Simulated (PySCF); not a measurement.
Ligands exchanged one at a time, In F-NH2. Isolated molecules, 0 K electronic values unless said otherwise. One relaxed conformer stands for each flexible species; it need not be the lowest. Strings in code marks are SMILES.

Method: PBE-D3(BJ)/def2-TZVP // r2SCAN-D4/def2-TZVP (PySCF). All candidates: neutral, multiplicity 1. Excitations are Tamm–Dancoff values on a coarser integration grid. The basis has no diffuse functions, so Rydberg states are missing or too high.

```json
{
  "S1 excitation (TDA)": "4.25 eV",
  "LUMO": "-2.21 eV",
  "T1 excitation (TDA)": "3.76 eV"
}
```

Problem. Which member has these values?
A) `[NH2][In]([NH2])[NH2]`
B) `[NH2][In]([F])[F]`
C) `[F][In]([F])[F]`
D) `[NH2][In]([NH2])[F]`

Solution. D, `[NH2][In]([NH2])[F]`. The others give `[NH2][In]([NH2])[NH2]`: 4.15 eV, -1.57 eV, 3.62 eV; `[F][In]([F])[F]`: 5.05 eV, -4.40 eV, 4.54 eV; `[NH2][In]([F])[F]`: 4.30 eV, -3.23 eV, 3.47 eV
